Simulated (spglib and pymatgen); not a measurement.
Space group P6₃/mcm (No. 193); a = b = 6.8482 Å, c = 5.1275 Å, α = β = 90.00°, γ = 120.00°

```json
[
 {"atom": "V", "site": "6g", "symmetry": "m2m", "x": "0.2313", "y": "0.2313", "z": "0.7500"},
 {"atom": "V", "site": "4d", "symmetry": "3.2", "x": "0.3333", "y": "0.6667", "z": "0.0000"},
 {"atom": "P", "site": "6g", "symmetry": "m2m", "x": "0.4046", "y": "0.4046", "z": "0.2500"},
 {"atom": "N", "site": "2b", "symmetry": "-3.m", "x": "0.0000", "y": "0.0000", "z": "0.0000"}
]
```

List all atoms of the conventional cell.

18 atoms, in fractional coordinates:

```json
[
 {"atom": "V", "x": "0.0000", "y": "0.2313", "z": "0.2500"},
 {"atom": "V", "x": "0.0000", "y": "0.7687", "z": "0.7500"},
 {"atom": "V", "x": "0.2313", "y": "0.0000", "z": "0.2500"},
 {"atom": "V", "x": "0.2313", "y": "0.2313", "z": "0.7500"},
 {"atom": "V", "x": "0.7687", "y": "0.0000", "z": "0.7500"},
 {"atom": "V", "x": "0.7687", "y": "0.7687", "z": "0.2500"},
 {"atom": "V", "x": "0.3333", "y": "0.6667", "z": "0.0000"},
 {"atom": "V", "x": "0.3333", "y": "0.6667", "z": "0.5000"},
 {"atom": "V", "x": "0.6667", "y": "0.3333", "z": "0.0000"},
 {"atom": "V", "x": "0.6667", "y": "0.3333", "z": "0.5000"},
 {"atom": "P", "x": "0.0000", "y": "0.4046", "z": "0.7500"},
 {"atom": "P", "x": "0.0000", "y": "0.5954", "z": "0.2500"},
 {"atom": "P", "x": "0.4046", "y": "0.0000", "z": "0.7500"},
 {"atom": "P", "x": "0.4046", "y": "0.4046", "z": "0.2500"},
 {"atom": "P", "x": "0.5954", "y": "0.0000", "z": "0.2500"},
 {"atom": "P", "x": "0.5954", "y": "0.5954", "z": "0.7500"},
 {"atom": "N", "x": "0.0000", "y": "0.0000", "z": "0.0000"},
 {"atom": "N", "x": "0.0000", "y": "0.0000", "z": "0.5000"}
]
```

The structure is the DFT-relaxed one (GGA, GGA+U or r2SCAN) of Materials Project entry mp-8045. Analysis: spglib and pymatgen, 0.01 Å.
